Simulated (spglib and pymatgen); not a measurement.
**Rb$_{2}$ScAgF$_{6}$ structure problem**

Rb2ScAgF6: cubic, a = 8.9860 Å, b = 8.9860 Å, c = 8.9860 Å, α = 90.00°, β = 90.00°, γ = 90.00°.

Compute d for (3 -1 3) and (-1 3 1) and their interplanar angle.

d(3 -1 3) = 2.062 Å, d(-1 3 1) = 2.709 Å, angle between normals 102.0°; both lie in the zone [-5 -3 4].

Give the spacings of the planes (3 2 -2) and (101) and the angle between them.

d(3 2 -2) = 2.179 Å, d(101) = 6.354 Å, angle between normals 80.1°; both lie in the zone [2 -5 -2].

Give the spacings of the planes (-1 -1 3) and (2 3 -1) and the angle between them.

d(-1 -1 3) = 2.709 Å, d(2 3 -1) = 2.402 Å, angle between normals 130.1°; both lie in the zone [-8 5 -1].

Structure: Materials Project mp-1110600, relaxed with DFT. (spglib and pymatgen; tolerance 0.01 Å.)
